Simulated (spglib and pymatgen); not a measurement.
Space group Pm-3n (No. 223); a = b = c = 4.740 Å, α = β = γ = 90.00°

```csv
atom,site,symmetry,x,y,z
V,6c,-4m.2,0.0000,0.5000,0.2500
Ge,2a,m-3.,0.0000,0.0000,0.0000
```

Expand the sites to the full conventional cell.

8 atoms, in fractional coordinates:

```json
[
 {"atom": "V", "x": "0.0000", "y": "0.5000", "z": "0.2500"},
 {"atom": "V", "x": "0.0000", "y": "0.5000", "z": "0.7500"},
 {"atom": "V", "x": "0.2500", "y": "0.0000", "z": "0.5000"},
 {"atom": "V", "x": "0.5000", "y": "0.2500", "z": "0.0000"},
 {"atom": "V", "x": "0.5000", "y": "0.7500", "z": "0.0000"},
 {"atom": "V", "x": "0.7500", "y": "0.0000", "z": "0.5000"},
 {"atom": "Ge", "x": "0.0000", "y": "0.0000", "z": "0.0000"},
 {"atom": "Ge", "x": "0.5000", "y": "0.5000", "z": "0.5000"}
]
```

The structure is the DFT-relaxed one (GGA, GGA+U or r2SCAN) of Materials Project entry mp-1221. By spglib and pymatgen, symprec 0.01 Å.
